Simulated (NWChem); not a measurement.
C$_{2}$H$_{6}$MgS; SMILES [Mg]([S]C)[CH3]

```xyz
10

Mg    -0.1092    -1.0644     0.0100
C     -0.4254    -3.1281     0.0362
H      0.5269    -3.6811     0.1063
H     -0.9367    -3.4786    -0.8764
H     -1.0436    -3.4384     0.8958
S      0.3136     1.2173    -0.0105
C     -1.3453     1.9948    -0.0338
H     -1.9174     1.7308    -0.9348
H     -1.1923     3.0830    -0.0400
H     -1.9369     1.7438     0.8583
```
Atoms are numbered in this order, from 1.

Computed with NWChem. Pople sets run with spherical d functions. Coordinates come from a PBE0/def2-SVP optimisation. Vzz is the largest principal value of the second derivative of the potential at the nucleus (NWChem prints the opposite sign); η is the asymmetry. Non-relativistic.

```json
[
 {"level": "PBE/6-31G*", "Vzz Mg1 (a.u.)": "-0.709", "η Mg1": "0.16", "Vzz S6 (a.u.)": "2.086", "η S6": "0.52"},
 {"level": "PBE/def2-SVP", "Vzz Mg1 (a.u.)": "-0.879", "η Mg1": "0.13", "Vzz S6 (a.u.)": "1.978", "η S6": "0.52"},
 {"level": "PBE0/6-31G*", "Vzz Mg1 (a.u.)": "-0.747", "η Mg1": "0.13", "Vzz S6 (a.u.)": "2.112", "η S6": "0.50"},
 {"level": "PBE0/def2-SVP", "Vzz Mg1 (a.u.)": "[?]", "η Mg1": "0.11", "Vzz S6 (a.u.)": "[?]", "η S6": "0.51"}
]
```

Question: Complete the blanks.

Answer: 
- PBE0/def2-SVP, Vzz Mg1 (a.u.): -0.916
- PBE0/def2-SVP, Vzz S6 (a.u.): 1.998
